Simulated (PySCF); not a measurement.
Gas-phase reaction: AlCl₂NH₂ + H ⇌ AlHCl₂ + NH₂

Energies from PySCF, thermal terms from the rigid-rotor harmonic-oscillator model, ideal gas at 1 bar. † marks an energy on the PBE0/def2-TZVP geometry and frequencies; other levels use their own. CCSD(T) freezes the core. 6-31G* has spherical d functions here. Open shells (unrestricted): H (multiplicity 2), NH₂ (multiplicity 2); the rest are closed-shell singlets. B3LYP is the form with VWN-RPA correlation. AlCl₂NH₂, AlHCl₂: computed as isolated molecules; such fragments, hydroxides, amides, oligomers or adducts are transient or little studied in the gas. CCSD(T) isn't extrapolated to the basis-set limit; its ΔH°(298 K) is 86.7 kJ in def2-SVP and 92.7 kJ in def2-TZVPP. The harmonic model lacks anharmonicity and excited electronic states, which grow with temperature; levels with a mode under 35 cm⁻¹ are left out.

ΔH° and ΔS° at 298 K: B3LYP/6-31G* 72 kJ, 46 J/K; B3LYP/def2-TZVP† 78 kJ, 46 J/K; CCSD(T)/def2-SVP† 87 kJ, 46 J/K; CCSD(T)/def2-TZVPP† 93 kJ, 46 J/K.

With the heat capacities included, give log10 K (1 bar) at 600, 1000, 1400, 1800, 2000 K from B3LYP/6-31G*, B3LYP/def2-TZVP†, CCSD(T)/def2-SVP†, CCSD(T)/def2-TZVPP†.


| T (K) | B3LYP/6-31G* | B3LYP/def2-TZVP† | CCSD(T)/def2-SVP† | CCSD(T)/def2-TZVPP† |
|---|---|---|---|---|
| 600 | -4.0 | -4.6 | -5.3 | -5.8 |
| 1000 | -1.8 | -2.1 | -2.5 | -2.8 |
| 1400 | -0.9 | -1.1 | -1.4 | -1.7 |
| 1800 | -0.4 | -0.6 | -0.9 | -1.0 |
| 2000 | -0.3 | -0.5 | -0.7 | -0.8 |
